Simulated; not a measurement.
Job for the program: R-CCSD(T)/aug-cc-pVDZ on CH3F (SMILES CF) with ghost functions, monomers drawn apart or pushed together.

Input for the program:
```yaml
crystal:
  periodic: [false, false, false]
  atoms:
    - {symbol: C, position_ang: [-0.24474923, -0.28545308, -0.35939067]}
    - {symbol: F, position_ang: [-0.11525973, 0.89326027, 0.37138403]}
    - {symbol: H, position_ang: [-0.22007768, -1.12655373, 0.33352927]}
    - {symbol: H, position_ang: [-1.19494692, -0.26108598, -0.89349349]}
    - {symbol: H, position_ang: [0.58392155, -0.35037257, -1.06503115]}
basis:
  gaussian:
    orbitals: aug-cc-pVDZ
    ghost_atoms:
      - {symbol: As, position_ang: [0.13246940, -0.07153929, 3.11025676]}
      - {symbol: H, position_ang: [0.30550331, -0.07924985, 4.62725092]}
      - {symbol: H, position_ang: [-0.89883508, 1.04662726, 3.16844337]}
      - {symbol: H, position_ang: [1.28209995, 0.90789645, 2.91938019]}
magnetization: {spin_polarized: false}
correlation: {method: ccsd_t, electrons: outside_noble_gas}
scf: {lower_state_search: off}
```

Program output:

```
Functional definition: HF
[...]
these checks for a lower state are left out or cut short: stability, starts, cluster_reference, orbital_swaps, neighbouring_geometries, increment
integrals: 0.28 GiB planned
1147 factors; integrals over basis functions are off by at most 1.1e-3 eV
mean field: 0.27 GiB planned
mean field evaluation 1: about -3783.0164 eV, gradient 2.0e1 eV
mean field evaluation 2: about -3783.0168 eV, gradient 2.0e1 eV
mean field evaluation 4: about -3783.9359 eV, gradient 2.4e0 eV
mean field evaluation 8: about -3783.9499 eV, gradient 3.3e-5 eV
mean field -3783.94987164 eV, -139.0575929294 hartree, gradient 1.2e-6 eV, S^2 0.000000; 0 other end points of the search recorded, 0 dependent functions left out
2 core orbitals not correlated
reference -3783.94987164 eV, -139.0575929294 hartree; 7, 7 occupied and 127, 127 virtual orbitals, 1147 factors
second order -9.79392815 eV of doubles, -0.00000000 eV of singles
coupled cluster: 0.81 GiB planned
cycle   1  -10.05473783 eV  change   -2.6e-1 eV  update   7.0e-2
cycle   2  -10.28996729 eV  change   -2.4e-1 eV  update   2.0e-2
cycle   3  -10.35337532 eV  change   -6.3e-2 eV  update   9.5e-3
cycle   4  -10.35120348 eV  change    2.2e-3 eV  update   1.6e-3
cycle   5  -10.35068019 eV  change    5.2e-4 eV  update   6.0e-4
cycle   6  -10.35094805 eV  change   -2.7e-4 eV  update   1.6e-4
cycle   7  -10.35095664 eV  change   -8.6e-6 eV  update   5.1e-5
cycle   8  -10.35093739 eV  change    1.9e-5 eV  update   1.6e-5
cycle   9  -10.35093853 eV  change   -1.1e-6 eV  update   5.0e-6
perturbative correction -0.25404418 eV, -0.0093359516 hartree
Total energy: -3794.55485435 eV, -139.4473188557 hartree
Checks for a lower state left out: stability, starts, cluster_reference, orbital_swaps, neighbouring_geometries, increment
```

Self-consistency was reached.

Cost: roughly 11 core-seconds.
